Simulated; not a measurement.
## Quick settings and what they miss: CdAg₃ (P1, 4 atoms in the cell)

Self-consistent single point.

```yaml
crystal:
  lattice:
    - [1.48395, 0.85676, 9.49477]
    - [-1.48395, 0.85676, 9.49477]
    - [0.00000, -1.71351, 9.49477]
  atoms:
    - { symbol: Cd, position: [0.99472, 0.01090, 0.00200] }
    - { symbol: Ag, position: [0.75323, 0.73998, 0.76295] }
    - { symbol: Ag, position: [0.26115, 0.24144, 0.23211] }
    - { symbol: Ag, position: [0.49091, 0.50769, 0.50294] }
```

Computed with PBEsol, default PAW files made with PBE (plane waves).

Base settings: basis.ecutwfc = 420 eV; kpoints.mp_grid.grid = 8 8 8; hamiltonian.xc = pbesol; hamiltonian.pseudopotentials = {kind: paw} (the program's default PAW files); scf.occupations.method = cold; scf.occupations.width = 0.1 eV.

Tight run (finer mesh or higher cutoff; not a proven limit): basis.ecutwfc: 420 eV → 590 eV; kpoints.mp_grid.grid: 8 8 8 → 11 11 11; scf.convergence.dr2_threshold: default (1e-07 eV) → 1e-09 eV. It gave Fermi level (on the code's own zero) 16.58 eV; pressure -2.93 GPa; largest force (vector length) 0.641 eV/Å.

Quick runs, as changes from the base:
- A: the base itself
- B: basis.ecutwfc: 420 eV → 250 eV; kpoints.mp_grid.grid: 8 8 8 → 3 3 3
- C: basis.ecutwfc: 420 eV → 250 eV; kpoints.mp_grid.grid: 8 8 8 → 6 6 6
- D: basis.ecutwfc: 420 eV → 210 eV; scf.convergence.dr2_threshold: default (1e-07 eV) → 0.001 eV
- E: basis.ecutwfc: 420 eV → 335 eV; kpoints.mp_grid.grid: 8 8 8 → 6 6 6; scf.occupations.method: cold → gaussian; scf.occupations.width: 0.1 eV → 0.272 eV; kpoints.mp_grid.shift: default → 0.5 0.5 0.5
- F: basis.ecutwfc: 420 eV → 250 eV; kpoints.mp_grid.grid: 8 8 8 → 1 1 1; scf.occupations.method: cold → methfessel_paxton; scf.occupations.width: 0.1 eV → 0.136 eV

Energies are extrapolated to zero smearing width, which holds to low order in the width alone.

The count of work is k-points × plane waves × bands × iterations; it is no time. 

Pressures in the table are the program's without its Pulay estimate, at a fixed set of plane waves; the tight run's value above holds the estimate.

The starting cell comes from a database of computed structures (which also holds hypothetical and non-ambient phases and stackings), without a prior relaxation at this level. Its atoms were displaced at random from the sites of space group no. 166.

```csv
run,energy less tight (meV/atom),pressure less tight (GPa),largest miss in a force vector (eV/Å),count of work / tight
A,12.9,-0.01,0.107,0.19
B,1236.8,-90.28,0.291,0.0049
C,1391.6,-89.98,0.223,0.039
D,7619.6,-362.39,0.750,0.047
E,15.4,-1.57,0.095,0.052
F,-3619.8,-101.00,0.629,0.00046
```

Among the runs at the tight run's level, the energy misses run from 12.9 to 7619.6 meV/atom.

Keys are those of the program.
